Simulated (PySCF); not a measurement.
Gas-phase reaction: BHF₂ + FO → BF₂OH + F

Computed with PySCF and rigid-rotor harmonic-oscillator thermochemistry at 1 bar. † marks an energy on the PBE0/def2-TZVP geometry and frequencies; other levels use their own. CCSD(T) freezes the core. Open shells (unrestricted): FO (multiplicity 2), F (multiplicity 2); the rest are closed-shell singlets. Spin-orbit splitting is ignored; it lowers the true energy and changes the entropy of FO, F. BF₂OH: computed as isolated molecules; such fragments, hydroxides, amides, oligomers or adducts are transient or little studied in the gas. CCSD(T) isn't extrapolated to the basis-set limit.

PBE0/def2-TZVP gives ΔH°(298 K) = -373 kJ.

### Question
What do PBE/def2-SVP, LDA/def2-TZVP†, CCSD(T)/def2-SVP† give?

### Answer
PBE/def2-SVP: -326 kJ; LDA/def2-TZVP†: -332 kJ; CCSD(T)/def2-SVP†: -401 kJ. For scale, ΔH°(298 K) is -373 kJ at this level, -377 kJ at ωB97M-V/def2-TZVP†, and runs from -453 to -320 kJ over the 20 levels computed († marks an energy on the PBE0/def2-TZVP geometry).
